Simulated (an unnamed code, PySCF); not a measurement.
AlF, SMILES [Al][F] (connectivity only; charge and spin as stated), neutral, multiplicity 1.

Geometry: PBE0-D3(BJ)/def2-TZVPD.

Vertical ionisation energy (IE) and electron affinity (EA) in eV. Rows of orbital energies are one-electron estimates. Where ΔSCF, EOM or ADC give a negative EA the extra electron is unbound and the value depends on the basis.

```csv
level,IE,EA
"−ε(HOMO), −ε(LUMO), HF/def2-TZVPD (PySCF)",9.20,-1.15
"−ε(HOMO), −ε(LUMO), M06-2X/def2-TZVPD (PySCF)",8.11,0.61
"−ε(HOMO), −ε(LUMO), PBE/def2-TZVPD (PySCF)",6.23,2.09
EOM-CCSD/aug-cc-pVDZ (PySCF),9.65,-0.25
ADC(3)/aug-cc-pVDZ (PySCF),9.54,-0.16
"ΔSCF, ωB97X-V/def2-TZVPD (unnamed code), final states of multiplicity 2 and 2",9.69,-0.49
"ΔSCF, PBE/def2-TZVPD (unnamed code), final states of multiplicity 2 and 2",9.62,-0.37
```

### Question
What vertical singlet–triplet gap does ΔSCF give with ωB97X-V/def2-TZVPD (unnamed code) and with PBE/def2-TZVPD (unnamed code)? (An estimate is asked for; the answer gives what the named calculation found.)

### Answer
3.34 and 3.20 eV (triplet above singlet where positive).

### Question
Beyond the first one, list the lowest photoelectron lines from ADC(3)/aug-cc-pVDZ (PySCF) with their pole strengths (two spins summed). (Estimate from the structure and the level; the computed values follow.)

### Answer
14.34 eV (0.06), 14.34 eV (0.06), 15.61 eV (1.70), 15.61 eV (1.70), 16.93 eV (1.00).
